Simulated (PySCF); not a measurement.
Gas-phase reaction: 2 SiHF + 2 HF → 2 SiH2F + F2

Method: PySCF energies (xtb for GFN2) plus ideal-gas RRHO corrections (1 bar). † marks an energy on the PBE0/def2-TZVP geometry and frequencies; other levels use their own. CCSD(T) freezes the core. 6-31G* has spherical d functions here. Open shells (unrestricted): SiH2F (multiplicity 2); the rest are closed-shell singlets. GFN2 has no spin-polarisation term. B3LYP is the form with VWN-RPA correlation. SiHF, SiH2F: computed as isolated molecules; such fragments, hydroxides, amides, oligomers or adducts are transient or little studied in the gas. CCSD(T) isn't extrapolated to the basis-set limit; its ΔH°(298 K) is 458.6 kJ in def2-SVP and 486.0 kJ in def2-TZVPP. The harmonic model lacks anharmonicity and excited electronic states, which grow with temperature; levels with a mode under 35 cm⁻¹ are left out.

ΔH° and ΔS° at 298 K: B3LYP/def2-TZVP† 455 kJ, -124 J/K; BLYP/def2-TZVP† 445 kJ, -124 J/K; CCSD(T)/def2-TZVPP† 486 kJ, -124 J/K; GFN2-xTB 292 kJ, -118 J/K; HF/6-31G* 384 kJ, -125 J/K.

Task: With the heat capacities included, give log10 K (1 bar) at 500, 800, 1000, 1800, 2000 K from B3LYP/def2-TZVP†, BLYP/def2-TZVP†, CCSD(T)/def2-TZVPP†, GFN2-xTB, HF/6-31G*.

Result: 
```tsv
T (K)	B3LYP/def2-TZVP†	BLYP/def2-TZVP†	CCSD(T)/def2-TZVPP†	GFN2-xTB	HF/6-31G*
500	-54.0	-53.0	-57.3	-36.7	-46.8
800	-36.3	-35.6	-38.3	-25.3	-31.8
1000	-30.3	-29.8	-32.0	-21.4	-26.8
1800	-19.6	-19.3	-20.6	-14.4	-17.8
2000	-18.3	-18.0	-19.1	-13.5	-16.6
```
